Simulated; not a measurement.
# BaLiGe (built on the sites of a database entry of BaLiSi): from the cell to its phonons, part 3 of 3

Wanted: phonon frequencies of BaLiGe (built on the sites of a database entry of BaLiSi) and what follows from them.

DFT PBE+D4, scalar-relativistic, plane waves, PAW.

So far. Step 3 (Tight relaxation): The forces vanish by symmetry and the pressure is 0.000 GPa, within the tolerances set. The cell now holds 27.49 Å³/atom. Step 4 (Linear response at the zone centre): Before it was imposed, the acoustic sum rule was missed by 1.7e-5 eV/Å². Small misses are needed for a sound result but don't prove that mesh and cutoff are converged. The lowest optical mode is real, 104 cm⁻¹. The relaxed cell has a = 4.945, c = 3.894 Å (conventional setting).

The structure was built from a prototype and need not be the compound's stable phase.

## 5. The dispersion (continued)

The partial phonon density of states has structure finer than the step of the table below, so its rows give means over 20 cm⁻¹, whole bins alone (the curve runs from -114 to 323 cm⁻¹). Peaks (cm⁻¹: height): Ba 67.4: 0.0919, 81.1: 0.0695, 114.1: 0.0165; Ge -97.5: 0.0173, -81.0: 0.0145, -59.0: 0.0127, 114.1: 0.0820; Li 254.3: 0.0409, 298.3: 0.198.

Phonopy on the run's constants, 13x13x15 mesh, Gaussian sigma 3.1 cm-1. Interpolated from a 2×2×2 q mesh, rough between the solved points. Table of partial phonon density of states by wavenumber; means over each step; values in 1/cm⁻¹/cell:

| wavenumber (cm⁻¹) | Ba | Ge | Li |
| --- | --- | --- | --- |
| -100 | 7.7e-4 | 0.0117 | 1.6e-4 |
| -80 | 6.0e-4 | 0.00656 | 9.7e-5 |
| -60 | 9.0e-4 | 0.00562 | 9.3e-5 |
| -40 | 7.1e-4 | 0.00149 | 5.6e-5 |
| -20 | 9.2e-4 | 0.00179 | 5.6e-5 |
| 0 | 6.7e-4 | 0.00105 | 3.4e-5 |
| 20 | 0.00272 | 0.00277 | 1.2e-4 |
| 40 | 0.00929 | 0.00438 | 2.8e-4 |
| 60 | 0.0566 | 0.0101 | 0.00116 |
| 80 | 0.0560 | 0.0131 | 7.7e-4 |
| 100 | 0.00807 | 0.0226 | 4.5e-4 |
| 120 | 0.00987 | 0.0632 | 8.4e-4 |
| 140 | 3.5e-4 | 0.00385 | 1.3e-5 |
| 160 | 0 | 0 | 0 |
| 180 | 0 | 0 | 0 |
| 200 | 0 | 0 | 0 |
| 220 | 1.1e-6 | 1.0e-7 | 1.9e-4 |
| 240 | 4.4e-4 | 1.1e-4 | 0.0261 |
| 260 | 7.5e-4 | 1.4e-4 | 0.0223 |
| 280 | 3.1e-5 | 1.5e-5 | 0.00257 |
| 300 | 0.00120 | 0.00144 | 0.0946 |

Symmetry leaves 4 wavevectors to solve. The lowest mode among them, the acoustic zeros apart, lies at q = (0, -0.5, -0.5) and is imaginary, 105.0i cm⁻¹, so the energy falls along it.

## 6. Another isotope, element Ba, natural mass 137.327 amu

An isotope changes the mass and not the force constants, so no new electronic calculation is needed; the shifts show which modes move this element.

The same force constants with the mass of Ba changed from 137.327 to 133.905 u (phonopy, no LO-TO term). Both lists are sorted by frequency; levels can cross, so a row need not hold one and the same mode. Modes under 3 cm⁻¹ are left out. Isotope shifts, by row:

| q | rank | natural mass (cm⁻¹) | changed mass (cm⁻¹) |
| --- | --- | --- | --- |
| 0 0 0 | 4 | 103.6 | 104.1 |
| 0 0 0 | 5 | 111.8 | 112.3 |
| 0 0 0 | 6 | 111.8 | 112.3 |
| 0 0 0 | 7 | 247.2 | 247.2 |
| 0 0 0 | 8 | 297.2 | 297.2 |
| 0 0 0 | 9 | 297.2 | 297.2 |
| 0 0 -0.5 | 1 | -97.04 | -97.04 |
| 0 0 -0.5 | 2 | 71.44 | 72.35 |
| 0 0 -0.5 | 3 | 71.44 | 72.35 |
| 0 0 -0.5 | 4 | 91.18 | 91.18 |
| 0 0 -0.5 | 5 | 91.18 | 91.18 |
| 0 0 -0.5 | 6 | 97.89 | 99.14 |
| 0 0 -0.5 | 7 | 253.2 | 253.2 |
| 0 0 -0.5 | 8 | 301.6 | 301.6 |
| 0 0 -0.5 | 9 | 301.6 | 301.6 |
| 0 -0.5 0 | 1 | 56.56 | 57.15 |
| 0 -0.5 0 | 2 | 60.96 | 61.66 |
| 0 -0.5 0 | 3 | 87.24 | 87.35 |
| 0 -0.5 0 | 4 | 88.37 | 89.47 |
| 0 -0.5 0 | 5 | 112.2 | 112.5 |
| 0 -0.5 0 | 6 | 130 | 130 |
| 0 -0.5 0 | 7 | 235.7 | 235.7 |
| 0 -0.5 0 | 8 | 299.6 | 299.7 |
| 0 -0.5 0 | 9 | 303.4 | 303.5 |
| 0 -0.5 -0.5 | 1 | -105 | -105.1 |
| 0 -0.5 -0.5 | 2 | 67.1 | 67.82 |
| 0 -0.5 -0.5 | 3 | 73.84 | 74.78 |
| 0 -0.5 -0.5 | 4 | 74.23 | 75.06 |
| 0 -0.5 -0.5 | 5 | 111.1 | 111.1 |
| 0 -0.5 -0.5 | 6 | 126 | 126.2 |
| 0 -0.5 -0.5 | 7 | 260.4 | 260.6 |
| 0 -0.5 -0.5 | 8 | 292.8 | 292.9 |
| 0 -0.5 -0.5 | 9 | 295.1 | 295.1 |

A mode of this element alone would shift by +1.27 %. The highest zone-centre frequency without the field goes from 297.2 to 297.2 cm⁻¹ (+0.0 %). The product of the frequency ratios over all optical modes at Γ is 1.014; the product rule, (m/m′)^(3k/2) (M′/M)^(3/2) with k = 1 such atoms and M the mass of the cell, gives 1.014.

## 7. Isotope substitution, element Ge, natural mass 72.63 amu

The same for Ge, from 72.63 to 75.92 u.

A mode of this element alone would shift by -2.19 %. The highest zone-centre frequency without the field goes from 297.2 to 297.0 cm⁻¹ (-0.1 %). The product of the frequency ratios over all optical modes at Γ is 0.957; the product rule, (m/m′)^(3k/2) (M′/M)^(3/2) with k = 1 such atoms and M the mass of the cell, gives 0.957.

## 8. Another isotope, element Li, natural mass 6.94 amu

The same for Li, from 6.94 to 6.02 u.

The same force constants with the mass of Li changed from 6.940 to 6.015 u (phonopy, no LO-TO term). Both lists are sorted by frequency; levels can cross, so a row need not hold one and the same mode. Modes under 3 cm⁻¹ are left out. Isotope shifts, by row:

| q | rank | natural mass (cm⁻¹) | changed mass (cm⁻¹) |
| --- | --- | --- | --- |
| 0 0 0 | 4 | 103.6 | 103.6 |
| 0 0 0 | 5 | 111.8 | 111.9 |
| 0 0 0 | 6 | 111.8 | 111.9 |
| 0 0 0 | 7 | 247.2 | 264.9 |
| 0 0 0 | 8 | 297.2 | 318.4 |
| 0 0 0 | 9 | 297.2 | 318.4 |
| 0 0 -0.5 | 1 | -97.04 | -97.2 |
| 0 0 -0.5 | 2 | 71.44 | 71.44 |
| 0 0 -0.5 | 3 | 71.44 | 71.44 |
| 0 0 -0.5 | 4 | 91.18 | 91.43 |
| 0 0 -0.5 | 5 | 91.18 | 91.43 |
| 0 0 -0.5 | 6 | 97.89 | 97.89 |
| 0 0 -0.5 | 7 | 253.2 | 271.5 |
| 0 0 -0.5 | 8 | 301.6 | 323.1 |
| 0 0 -0.5 | 9 | 301.6 | 323.1 |
| 0 -0.5 0 | 1 | 56.56 | 56.6 |
| 0 -0.5 0 | 2 | 60.96 | 60.97 |
| 0 -0.5 0 | 3 | 87.24 | 87.26 |
| 0 -0.5 0 | 4 | 88.37 | 88.41 |
| 0 -0.5 0 | 5 | 112.2 | 112.5 |
| 0 -0.5 0 | 6 | 130 | 130 |
| 0 -0.5 0 | 7 | 235.7 | 253.1 |
| 0 -0.5 0 | 8 | 299.6 | 321.7 |
| 0 -0.5 0 | 9 | 303.4 | 325 |
| 0 -0.5 -0.5 | 1 | -105 | -105 |
| 0 -0.5 -0.5 | 2 | 67.1 | 67.2 |
| 0 -0.5 -0.5 | 3 | 73.84 | 73.84 |
| 0 -0.5 -0.5 | 4 | 74.23 | 74.43 |
| 0 -0.5 -0.5 | 5 | 111.1 | 111.2 |
| 0 -0.5 -0.5 | 6 | 126 | 126.1 |
| 0 -0.5 -0.5 | 7 | 260.4 | 278.8 |
| 0 -0.5 -0.5 | 8 | 292.8 | 313.9 |
| 0 -0.5 -0.5 | 9 | 295.1 | 316.7 |

A mode of this element alone would shift by +7.41 %. The highest zone-centre frequency without the field goes from 297.2 to 318.4 cm⁻¹ (+7.1 %). The product of the frequency ratios over all optical modes at Γ is 1.231; the product rule, (m/m′)^(3k/2) (M′/M)^(3/2) with k = 1 such atoms and M the mass of the cell, gives 1.231.

## 9. Summary of results

```yaml
space_group_after_relaxation_within_0p01_a: P-6m2
volume_per_atom: 27.5 Å³
electronic_character: no gap on this mesh
highest_optical_mode_at_the_zone_centre_no_lo_to_term: 297 cm⁻¹
lowest_optical_zone_centre_mode: 104 cm⁻¹
lowest_mode_on_the_q_mesh_acoustic_modes_at_gamma_apart: -105 cm⁻¹
highest_frequency_on_the_path_or_at_a_solved_wavevector: 304 cm⁻¹
imaginary_modes_on_the_2x2x2_q_mesh: yes
```

Modes are clearly imaginary (beyond 10i cm⁻¹) at 2 of the 4 irreducible wavevectors, most at q = (0, -0.5, -0.5) (105.0i cm⁻¹), so this structure is not a minimum of the energy. The optical modes at Γ span 104 to 297 cm⁻¹. The highest mode in this list at Γ, 297.2 cm⁻¹, is mostly motion of Li (96 % of the kinetic energy). The q mesh stands for a supercell only 7.8 Å across, so branches between the solved wavevectors are rough. With no gap, or one that is small against the smearing, the frequencies hang on the k mesh and the smearing, most of all near Kohn anomalies. The phonon runs are without spin polarisation, although the cell has an odd electron count. Spin-orbit coupling is left out, which can matter for the heavy elements here. In the phonons the program treats the change of the C6 weights of the dispersion term with coordination only in part. The starting cell was built on a prototype and not taken from a measurement, so the phase need not exist. These are harmonic frequencies at zero temperature: anharmonic shifts, linewidths and thermal expansion are left out.

Measured cost of this study's runs, whether or not they are used above (PBE+D4, BaLiGe, cutoff 420 eV), all on 4 threads of Intel Xeon Platinum 8488C (Sapphire Rapids), shared host:

| run | atoms | k-mesh | q-mesh | runs | wall time |
| --- | --- | --- | --- | --- | --- |
| SCF | 3 | 6×6×4 | – | 1 | 1.9 s |
| cell relaxation | 3 | 12×12×10 | – | 1 | 19 s |
| cell relaxation | 3 | 12×12×12 | – | 1 | 25 s |
| DFPT phonons | 3 | 12×12×12 | – | 1 | 2.1 min |
| DFPT phonons | 3 | 12×12×12 | 2×2×2 | 1 | 6 min |
| SCF | 6 | 8×8×8 | – | 8 | 6.9 to 9.1 s each |
| cell relaxation | 6 | 8×8×8 | – | 2 | 17 to 60 s each |
| DFPT phonons | 6 | 8×8×8 | – | 1 | 4.6 min |
| SCF | 6 | 9×9×6 | – | 8 | 3.7 to 5.5 s each |
| cell relaxation | 6 | 9×9×6 | – | 2 | 9.1 to 32 s each |
| DFPT phonons | 6 | 9×9×6 | – | 1 | 2.4 min |

[Logs are printed without paths, hosts, clocks, repeated set-up lines and the standing remarks that a program may print on its own settings, such as how far it seeks lower states.]

[Hosts, paths, dates, database ids (printed as entryN), source tags and the programs' standing remarks are cut or masked in the printed files.]
